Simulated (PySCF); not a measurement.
Gas-phase reaction: BH2Cl + 2 BCl2 + HCl → 3 BHCl2

Computed with PySCF and rigid-rotor harmonic-oscillator thermochemistry at 1 bar. † marks an energy on the PBE0/def2-TZVP geometry and frequencies; other levels use their own. 6-31G* has spherical d functions here. Open shells (unrestricted): BCl2 (multiplicity 2); the rest are closed-shell singlets. B3LYP is the form with VWN-RPA correlation. BH2Cl: computed as isolated molecules; such fragments, hydroxides, amides, oligomers or adducts are transient or little studied in the gas. The harmonic model lacks anharmonicity and excited electronic states, which grow with temperature; levels with a mode under 35 cm⁻¹ are left out.

| level | ΔE electronic, kJ | ΔH°(298 K), kJ | ΔS°(298 K), J/K | ΔG°(800 K), kJ |
|---|---|---|---|---|
| B3LYP/def2-TZVP† | -512 | -499 | -158 | -371 |
| HF/6-31G* | -462 | -446 | -159 | -318 |
| PBE/def2-SVP | -533 | -520 | -158 | -393 |
| PBE/def2-TZVP† | -512 | -499 | -158 | -371 |
| PBE0/def2-QZVP† | -512 | -499 | -158 | -372 |
| PBE0/def2-SVP† | -536 | -523 | -158 | -396 |
| ωB97M-V/def2-TZVP† | -550 | -537 | -158 | -410 |
| ωB97X-V/def2-TZVP† | -542 | -529 | -158 | -402 |
ΔH° is lowest at ωB97M-V/def2-TZVP† and highest at HF/6-31G*. No reference value is set beside these.
